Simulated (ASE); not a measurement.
Si (diamond structure), cell Si64, started from the crystal [in the run: it stayed crystalline; mean temperature 300 K (target 300 K); density 2.23 g/cm³, volume +5 % from the start crystal's]. 

**Question.** Sketch as numbers the mass-weighted velocity spectrum (vibrational or phonon density of states, unit area over THz) that the machine-learned potential CHGNet 0.3.0 run with ASE gives.

**Answer.** 
```json
[
 {"f (THz)": "0.3", "total": "0.000"},
 {"f (THz)": "1.0", "total": "0.000"},
 {"f (THz)": "1.7", "total": "0.000"},
 {"f (THz)": "2.4", "total": "0.037"},
 {"f (THz)": "3.2", "total": "0.22"},
 {"f (THz)": "3.9", "total": "0.057"},
 {"f (THz)": "4.6", "total": "0.20"},
 {"f (THz)": "5.3", "total": "0.055"},
 {"f (THz)": "6.0", "total": "0.054"},
 {"f (THz)": "6.8", "total": "0.027"},
 {"f (THz)": "7.5", "total": "0.11"},
 {"f (THz)": "8.2", "total": "0.13"},
 {"f (THz)": "8.9", "total": "0.25"},
 {"f (THz)": "9.7", "total": "0.20"},
 {"f (THz)": "10.4", "total": "0.028"},
 {"f (THz)": "11.1", "total": "0.004"},
 {"f (THz)": "11.8", "total": "0.002"},
 {"f (THz)": "12.5", "total": "0.002"},
 {"f (THz)": "13.3", "total": "0.001"},
 {"f (THz)": "14.0", "total": "0.002"},
 {"f (THz)": "14.7", "total": "0.001"},
 {"f (THz)": "15.4", "total": "0.001"},
 {"f (THz)": "16.2", "total": "0.001"},
 {"f (THz)": "16.9", "total": "0.002"},
 {"f (THz)": "17.6", "total": "0.001"}
]
```
Each row is the mean over a bin 0.7 THz wide; the run resolves 0.7 THz. So small a cell holds few wavevectors, so the spectrum is spikier than the bulk's.
